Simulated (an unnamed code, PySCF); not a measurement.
System: C₂H₂Cl₂, net charge 0, singlet state. SMILES: ClC(Cl)=C
Geometry: optimised at B3LYP-D3(BJ)/def2-TZVP (unnamed code).

Quantity: vertical ionisation energy (to the doublet state of charge +1; each state is the SCF solution reached for its spin; for the singlet the Hartree-Fock reference is unstable and T1 is 0.010), in eV. Cores are frozen in the correlated levels unless marked. Open shells are spin-unrestricted. Spin-orbit coupling is left out. No relativistic terms. CBS(X,Y): correlation extrapolated as X^-3; Hartree-Fock from the larger set. [CCSD(T)-MP2]/basis is that difference in the basis named.

| level | program | vertical ionisation energy (eV) |
|---|---|---|
| B3LYP/def2-TZVPD | unnamed code | 9.78 |
| MP2/aug-cc-pV(D+d)Z | unnamed code | 10.10 |
| RI-MP2/aug-cc-pV(Q+d)Z | unnamed code | 10.28 |
| RI-MP2/CBS(aug-cc-pV(T+d)Z,aug-cc-pV(Q+d)Z) | unnamed code | 10.33 |
| SCS-MP2/aug-cc-pV(T+d)Z | unnamed code | 10.19 |
| CCSD/aug-cc-pV(T+d)Z | unnamed code | 10.01 |
| RI-MP2/CBS(aug-cc-pV(T+d)Z,aug-cc-pV(Q+d)Z)+[CCSD(T)-MP2]/aug-cc-pV(T+d)Z | unnamed code | 10.16 |

For comparison, minus the highest occupied orbital energy (PySCF): 7.00 eV at TPSSh/def2-TZVPD, 8.86 eV at M06-2X/def2-TZVPD, 10.21 eV at HF/def2-TZVPD.
